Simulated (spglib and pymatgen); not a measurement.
## Sm3InS6: a form to analyse

Sm₃InS₆: orthorhombic, a = 13.7252 Å, b = 16.7603 Å, c = 3.9552 Å, α = 90.00°, β = 90.00°, γ = 90.00°.

Problem. Give the spacings of the planes (1 1 -2) and (-2 -1 3) and the angle between them.

Solution. d(1 1 -2) = 1.944 Å, d(-2 -1 3) = 1.291 Å, angle between normals 176.5°; both lie in the zone [111].

Problem. Compute d for (3 2 -2) and (2 -1 1) and their interplanar angle.

Solution. d(3 2 -2) = 1.774 Å, d(2 -1 1) = 3.357 Å, angle between normals 127.9°; both lie in the zone [0 -1 -1].

Problem. Give the spacings of the planes (3 -2 3) and (-1 3 -2) and the angle between them.

Solution. d(3 -2 3) = 1.253 Å, d(-1 3 -2) = 1.847 Å, angle between normals 166.8°; both lie in the zone [-5 3 7].

Structure: Materials Project mp-1196485, relaxed with DFT. Worked out with spglib and pymatgen to 0.01 Å.
